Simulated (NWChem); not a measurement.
Molecule: C₃H₅B; SMILES CBC#C

Computed with NWChem. Pople sets run with spherical d functions. Geometry: optimised at PBE0/def2-SVP. B3LYP is NWChem's, with the RPA form of VWN correlation. Ions are spin-unrestricted doublets at the neutral geometry; other ion states weren't tried.

Order these by “−ε(HOMO) (eV)”, lowest first: B3LYP/6-31G*; M06-2X/6-31G*; Hartree-Fock/6-31G*; PBE/6-31G*.

PBE/6-31G* (6.29), B3LYP/6-31G* (7.28), M06-2X/6-31G* (8.80), Hartree-Fock/6-31G* (10.38)
